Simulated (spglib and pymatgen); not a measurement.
```cif
data_Ce2Co4Si4
_chemical_formula_sum 'Ce2 Co4 Si4'
_space_group_name_H-M_alt 'I4/mmm'
_space_group_IT_number 139
_space_group_name_Hall '-I 4 2'
_cell_length_a 4.00857
_cell_length_b 4.00857
_cell_length_c 9.49428
_cell_angle_alpha 90.000
_cell_angle_beta 90.000
_cell_angle_gamma 90.000
loop_
_atom_site_label
_atom_site_type_symbol
_atom_site_symmetry_multiplicity
_atom_site_Wyckoff_symbol
_atom_site_fract_x
_atom_site_fract_y
_atom_site_fract_z
_atom_site_occupancy
Ce1 Ce 2 a 0.00000 0.00000 0.00000 1
Co1 Co 4 d 0.00000 0.50000 0.25000 1
Si1 Si 4 e 0.00000 0.00000 0.36485 1
```

Problem. Decompose the zone-centre vibrations into irreducible representations and say which are IR or Raman active.

Solution. Point group 4/mmm, 5 atoms in the primitive cell, 15 modes. Γ = A1g + B1g + 2Eg + 3A2u + 3Eu. Acoustic: A2u + Eu. IR active: 2A2u + 2Eu. Raman active: A1g + B1g + 2Eg. Silent: none. (Labels as in phonopy's character tables, standard setting.)

The structure is the DFT-relaxed one (GGA, GGA+U or r2SCAN) of Materials Project entry mp-3437. Worked out with spglib and pymatgen to 0.01 Å.
